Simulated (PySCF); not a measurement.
Gas-phase reaction: SiHF + H2O2 → SiH3F + 2 O

Computed with PySCF and rigid-rotor harmonic-oscillator thermochemistry at 1 bar. † marks an energy on the PBE0/def2-TZVP geometry and frequencies; other levels use their own. MP2 and CCSD(T) freeze the core. 6-31G* has spherical d functions here. Open shells (unrestricted): O (multiplicity 3); the rest are closed-shell singlets. Spin-orbit splitting is ignored; it lowers the true energy and changes the entropy of O. SiHF: computed as isolated molecules; such fragments, hydroxides, amides, oligomers or adducts are transient or little studied in the gas. MP2 isn't extrapolated to the basis-set limit. CCSD(T) isn't extrapolated to the basis-set limit.

| level | ΔH°(298 K), kJ |
|---|---|
| CCSD(T)/def2-TZVPP† | ___ |
| HF/6-31G* | ___ |
| HF/def2-TZVP† | -48 |
| MP2/def2-TZVPP† | 431 |
| PBE0/def2-QZVP† | 418 |
| PBE0/def2-SVP† | 407 |
| r2SCAN/def2-TZVP† | ___ |
| ωB97M-V/def2-TZVP† | 431 |
| ωB97X-V/def2-TZVP† | ___ |

What belongs in the gaps?


- CCSD(T)/def2-TZVPP†, ΔH°(298 K), kJ: 390
- HF/6-31G*, ΔH°(298 K), kJ: -75
- r2SCAN/def2-TZVP†, ΔH°(298 K), kJ: 407
- ωB97X-V/def2-TZVP†, ΔH°(298 K), kJ: 411
